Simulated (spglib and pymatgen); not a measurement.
Simulated powder pattern, Fe Kα, λ = 1.93735 Å (kinematic, ideal powder, no thermal factors, no anomalous dispersion; the 14 strongest lines at most, above 1 %, up to 2θ = 90°):

```tsv
2θ (°)	I/Imax (%)
15.65	29
27.85	23
31.60	11
36.57	43
42.02	100
48.56	33
49.09	19
54.99	19
56.91	17
63.93	13
67.86	16
76.79	11
78.01	18
83.12	12
```

Which structure gives this pattern?
(A) Sm2Si3Pt, Imm2 (No. 44), a = 4.0664 Å, b = 4.1964 Å, c = 14.2317 Å, α = β = γ = 90.00°
(B) Sm(SiNi)2, I4/mmm (No. 139), a = b = 3.9968 Å, c = 9.5447 Å, α = β = γ = 90.00°
(C) Sm(SiAu)2, I4/mmm (No. 139), a = b = 4.2945 Å, c = 10.1541 Å, α = β = γ = 90.00°
(D) Sm(CoSi)2, I4/mmm (No. 139), a = b = 3.8931 Å, c = 9.8465 Å, α = β = γ = 90.00°

A, Sm2Si3Pt, Imm2 (No. 44), a = 4.0664 Å, b = 4.1964 Å, c = 14.2317 Å, α = β = γ = 90.00°

Other candidates: Sm(CoSi)2, DFT-relaxed, Materials Project mp-15968; Sm(SiNi)2, DFT-relaxed, Materials Project mp-3939; Sm(SiAu)2, DFT-relaxed, Materials Project mp-13466.

The structure is the DFT-relaxed one (GGA, GGA+U or r2SCAN) of Materials Project entry mp-1219183. (spglib and pymatgen; tolerance 0.01 Å.)
